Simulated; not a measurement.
Potential energy curve for SMILES O. The O1–H3 bond (O1 also carries H; H3 carries nothing else) is stretched with both fragments frozen at the PBE0/def2-TZVP optimised geometry.

- CASSCF(8,6)/cc-pVDZ
- RCCSD = CCSD on RHF/cc-pVDZ, frozen core

The active space was taken from AVAS on the full valence shells. The lowest solution found at each distance is kept, so the active orbitals can change their character along the curve. Natural occupation numbers of the active orbitals and the T1 diagnostic of RCCSD:

| R / Å | occupations | T1 |
|---|---|---|
| 0.77 | 2.00 2.00 1.99 1.98 0.02 0.01 | 0.005 |
| 0.83 | 2.00 2.00 1.99 1.98 0.02 0.01 | 0.005 |
| 0.86 | 2.00 2.00 1.98 1.98 0.02 0.02 | 0.005 |
| 0.91 | 2.00 2.00 1.98 1.98 0.02 0.02 | 0.006 |
| 0.93 | 2.00 2.00 1.98 1.98 0.02 0.02 | 0.006 |
| 0.96 | 2.00 2.00 1.98 1.98 0.02 0.02 | 0.006 |
| 1.00 | 2.00 2.00 1.98 1.97 0.03 0.02 | 0.006 |
| 1.01 | 2.00 2.00 1.98 1.97 0.03 0.02 | 0.006 |
| 1.05 | 2.00 2.00 1.98 1.97 0.03 0.02 | 0.007 |
| 1.12 | 2.00 2.00 1.98 1.96 0.04 0.02 | 0.008 |
| 1.20 | 2.00 2.00 1.98 1.95 0.05 0.02 | 0.009 |
| 1.30 | 2.00 2.00 1.98 1.93 0.07 0.02 | 0.010 |
| 1.46 | 2.00 2.00 1.98 1.88 0.12 0.02 | 0.014 |
| 1.58 | 2.00 2.00 1.98 1.83 0.17 0.02 | 0.016 |
| 1.71 | 2.00 2.00 1.98 1.76 0.24 0.02 | 0.020 |
| 1.93 | 2.00 2.00 1.98 1.62 0.38 0.02 | — |
| 2.09 | 2.00 2.00 1.98 1.51 0.49 0.02 | — |
| 2.38 | 2.00 2.00 1.98 1.34 0.66 0.02 | — |
| 2.57 | 2.00 2.00 1.98 1.26 0.74 0.02 | — |
| 2.84 | 2.00 2.00 1.98 1.17 0.83 0.02 | — |
| 3.40 | 2.00 2.00 1.98 1.07 0.93 0.02 | — |

Dashes: no converged value, or the column stops at the first point that the program doubted or that broke a chosen test of continuity, which isn't proof of a fault.
